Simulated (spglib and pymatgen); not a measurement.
# KFeBP₂HO₉ structure problem

This cell was written in a non-standard basis with a shifted origin.

```
CELL_PARAMETERS angstrom
     -3.88280     1.81767    -6.88418
     -1.18411    -4.92438    -1.03636
    -10.37860     3.74900    -2.00545
ATOMIC_POSITIONS crystal
  B  0.65005 0.93221 0.35723
  B  0.07245 0.18501 0.46283
  Fe 0.36455 0.32241 0.10273
  Fe 0.35795 0.79481 0.71733
  H  0.05385 0.53731 0.39033
  H  0.66865 0.57991 0.42973
  K  0.92155 0.33741 0.02193
  K  0.80095 0.77981 0.79813
  O  0.87995 0.98901 0.24813
  O  0.11325 0.32971 0.55873
  O  0.60925 0.78751 0.26133
  O  0.57505 0.56031 0.69993
  O  0.16575 0.02811 0.70253
  O  0.29115 0.99751 0.06133
  O  0.21385 0.51071 0.70663
  O  0.21565 0.92811 0.37443
  O  0.43135 0.11971 0.75873
  O  0.60615 0.76481 0.47573
  O  0.11635 0.35241 0.34433
  O  0.11425 0.82291 0.95473
  O  0.84255 0.12821 0.57193
  O  0.50865 0.60651 0.11343
  O  0.14745 0.55691 0.12013
  O  0.60825 0.29431 0.86533
  O  0.50685 0.18911 0.44563
  O  0.55675 0.08911 0.11753
  P  0.47015 0.85701 0.21403
  P  0.25235 0.26021 0.60603
  P  0.60415 0.27901 0.72843
  P  0.11835 0.83821 0.09163
```

What is the symmetry of this crystal? Give space group, standard cell and sites.

Triclinic, point group -1, Pearson symbol aP30; the primitive cell holds 30 atoms. Sites, in one of the equivalent choices of origin:

Space group P-1 (No. 2); a = 5.170 Å, b = 8.110 Å, c = 8.350 Å, α = 85.89°, β = 80.84°, γ = 86.20°

```json
[
 {"atom": "K", "site": "2i", "symmetry": "1", "x": "0.7212", "y": "0.3278", "z": "0.1119"},
 {"atom": "Fe", "site": "2i", "symmetry": "1", "x": "0.2638", "y": "0.1960", "z": "0.8073"},
 {"atom": "B", "site": "2i", "symmetry": "1", "x": "0.1264", "y": "0.2640", "z": "0.4472"},
 {"atom": "H", "site": "2i", "symmetry": "1", "x": "0.4787", "y": "0.1729", "z": "0.5197"},
 {"atom": "P", "site": "2i", "symmetry": "1", "x": "0.2016", "y": "0.5871", "z": "0.3040"},
 {"atom": "P", "site": "2i", "symmetry": "1", "x": "0.2204", "y": "0.0613", "z": "0.1816"},
 {"atom": "O", "site": "2i", "symmetry": "1", "x": "0.0305", "y": "0.4030", "z": "0.7925"},
 {"atom": "O", "site": "2i", "symmetry": "1", "x": "0.0696", "y": "0.1432", "z": "0.3381"},
 {"atom": "O", "site": "2i", "symmetry": "1", "x": "0.0611", "y": "0.9188", "z": "0.1513"},
 {"atom": "O", "site": "2i", "symmetry": "1", "x": "0.1305", "y": "0.6812", "z": "0.4644"},
 {"atom": "O", "site": "2i", "symmetry": "1", "x": "0.2357", "y": "0.2023", "z": "0.0447"},
 {"atom": "O", "site": "2i", "symmetry": "1", "x": "0.2711", "y": "0.4007", "z": "0.3513"},
 {"atom": "O", "site": "2i", "symmetry": "1", "x": "0.2938", "y": "0.1894", "z": "0.5657"},
 {"atom": "O", "site": "2i", "symmetry": "1", "x": "0.4521", "y": "0.6492", "z": "0.2034"},
 {"atom": "O", "site": "2i", "symmetry": "1", "x": "0.5017", "y": "0.0037", "z": "0.2101"}
]
```

Structure: Materials Project mp-541794, relaxed with DFT. Analysis: spglib and pymatgen, 0.01 Å.
